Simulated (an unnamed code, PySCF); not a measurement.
Ways to break one bond of CCC(C)CC:

A. CCC(C)CC → [CH2]C(CC)CC + H atom
B. CCC(C)CC -> [CH2]CC(C)CC + H atom

Quantity: bond dissociation energy (enthalpy at 298 K, with B3LYP-D3(BJ) rigid-rotor harmonic-oscillator terms from PySCF), kcal/mol. Geometries: B3LYP-D3(BJ)/def2-TZVP minima from the unnamed code, one conformer each, not searched for the lowest. Correlated levels leave the core frozen unless marked. UHF or UKS for open shells. Spin-orbit coupling is left out. No relativistic terms. CBS marks a two-point X^-3 extrapolation of the correlation energy; Hartree-Fock from the larger set. The bracket is a focal-point correction in the basis named.

|  | CAM-B3LYP-D3(BJ)/def2-TZVPD (unnamed code + dftd3) | CAM-B3LYP-D4/def2-TZVPD (unnamed code + dftd4) | RPA@PBE/cc-pVTZ (unnamed code) | RI-MP2/CBS(cc-pVTZ,cc-pVQZ)+[CCSD(T)-MP2]/cc-pVTZ (unnamed code) |
|---|---|---|---|---|
| A | 99.4 | 99.4 | 99.4 | … |
| B | 98.8 | 98.9 | 99.2 | … |

Question: What belongs in the gaps?

Answer: 
- A, RI-MP2/CBS(cc-pVTZ,cc-pVQZ)+[CCSD(T)-MP2]/cc-pVTZ (unnamed code): 101.8
- B, RI-MP2/CBS(cc-pVTZ,cc-pVQZ)+[CCSD(T)-MP2]/cc-pVTZ (unnamed code): 101.4
